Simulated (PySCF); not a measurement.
Gas-phase reaction: 2 GeH3 + 5 O = Ge2O2 + 3 H2O

Computed with PySCF and rigid-rotor harmonic-oscillator thermochemistry at 1 bar. † marks an energy on the PBE0/def2-TZVP geometry and frequencies; other levels use their own. CCSD(T) freezes the core. 6-31G* has spherical d functions here. Open shells (unrestricted): GeH3 (multiplicity 2), O (multiplicity 3, electronic degeneracy 9); the rest are closed-shell singlets. Spin-orbit splitting is ignored; it lowers the true energy and changes the entropy of O. Ge: all electrons, no relativistic terms. GeH3, Ge2O2: computed as isolated molecules; such fragments, hydroxides, amides, oligomers or adducts are transient or little studied in the gas. CCSD(T) isn't extrapolated to the basis-set limit; its ΔH°(298 K) is -2336.8 kJ in def2-SVP and -2554.3 kJ in def2-TZVPP. The harmonic model lacks anharmonicity and excited electronic states, which grow with temperature; levels with a mode under 35 cm⁻¹ are left out.

| level | ΔE electronic, kJ | ΔH°(298 K), kJ | ΔS°(298 K), J/K | ΔG°(1800 K), kJ |
|---|---|---|---|---|
| BLYP/def2-TZVP† | -2751 | -2678 | -404 | -1899 |
| CCSD(T)/def2-TZVPP† | -2628 | -2554 | -404 | -1775 |
| HF/6-31G* | -1347 | -1267 | -408 | -482 |
| M06-2X/def2-TZVP† | -2727 | -2653 | -404 | -1874 |
| PBE/def2-SVP | -2770 | -2700 | -399 | -1931 |
| PBE0/def2-QZVP† | -2673 | -2600 | -404 | -1821 |
| PBE0/def2-TZVP | -2636 | -2562 | -404 | -1783 |
| ωB97M-V/def2-TZVP† | -2710 | -2636 | -404 | -1857 |
| ωB97X-V/def2-TZVP† | -2679 | -2605 | -404 | -1826 |
ΔH° is lowest at PBE/def2-SVP and highest at HF/6-31G*. No reference value is set beside these.
